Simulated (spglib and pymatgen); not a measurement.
An unreduced description of a crystal follows.

```
Cs2ZrI6
1.0
   -5.89298    -5.89298     0.00000
    0.00000    -5.89298    -5.89298
    5.89298     5.89298    11.78595
Cs I Zr
2 6 1
Direct
  0.78653   0.49245   0.74802
  0.28653   0.49245   0.24802
  0.28058   0.00435   0.25397
  0.28058   0.49245   0.74207
  0.79248   0.49245   0.25397
  0.79248   0.00435   0.25397
  0.79248   0.98055   0.74207
  0.28058   0.98055   0.74207
  0.03653   0.49245   0.49802
```

Determine the space group and list the independent atoms.

Cubic, point group m-3m, Pearson symbol cF36; the primitive cell holds 9 atoms. Sites, in one of the equivalent choices of origin:

Space group Fm-3m (No. 225); a = 11.786 Å, b = 11.786 Å, c = 11.786 Å, α = 90.00°, β = 90.00°, γ = 90.00°

| atom | site | symmetry | x | y | z |
|---|---|---|---|---|---|
| Cs | 8c | -43m | 0.2500 | 0.2500 | 0.2500 |
| Zr | 4a | m-3m | 0.0000 | 0.0000 | 0.0000 |
| I | 24e | 4m.m | 0.0000 | 0.0000 | 0.2441 |

The structure is the DFT-relaxed one (GGA, GGA+U or r2SCAN) of Materials Project entry mp-1206511. By spglib and pymatgen, symprec 0.01 Å.
